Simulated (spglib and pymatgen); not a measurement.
Simulated powder pattern, Co Kα, λ = 1.79026 Å (kinematic, ideal powder, no thermal factors, no anomalous dispersion; the 14 strongest lines at most, above 1 %, up to 2θ = 90°):

```json
[
 {"2θ (°)": "15.36", "I/Imax (%)": "9.4"},
 {"2θ (°)": "30.36", "I/Imax (%)": "100"},
 {"2θ (°)": "31.01", "I/Imax (%)": "29"},
 {"2θ (°)": "35.39", "I/Imax (%)": "86"},
 {"2θ (°)": "50.49", "I/Imax (%)": "32"},
 {"2θ (°)": "51.34", "I/Imax (%)": "26"},
 {"2θ (°)": "60.06", "I/Imax (%)": "15"},
 {"2θ (°)": "60.44", "I/Imax (%)": "27"},
 {"2θ (°)": "61.19", "I/Imax (%)": "11"},
 {"2θ (°)": "63.16", "I/Imax (%)": "16"},
 {"2θ (°)": "74.87", "I/Imax (%)": "8.7"},
 {"2θ (°)": "82.22", "I/Imax (%)": "13"},
 {"2θ (°)": "84.96", "I/Imax (%)": "14"},
 {"2θ (°)": "86.29", "I/Imax (%)": "10"}
]
```

Q: Which structure gives this pattern?
(A) MgO, Fm-3m (No. 225), a = b = c = 4.1940 Å, α = β = γ = 90.00°
(B) Cs2O, R-3m, hexagonal axes (No. 166), a = b = 4.1979 Å, c = 20.0940 Å, α = β = 90.00°, γ = 120.00°
(C) WO3, Pm-3m (No. 221), a = b = c = 3.8062 Å, α = β = γ = 90.00°
(D) Cs3O, P6₃/mcm (No. 193), a = b = 8.9067 Å, c = 7.4382 Å, α = β = 90.00°, γ = 120.00°

A: B, Cs2O, R-3m, hexagonal axes (No. 166), a = b = 4.1979 Å, c = 20.0940 Å, α = β = 90.00°, γ = 120.00°

Other candidates: Cs3O, DFT-relaxed, Materials Project mp-510262; WO3, DFT-relaxed, Materials Project mp-19390; MgO, DFT-relaxed, Materials Project mp-1265.

Coordinates from mp-7988 of the Materials Project (computed, not measured). Worked out with spglib and pymatgen to 0.01 Å.
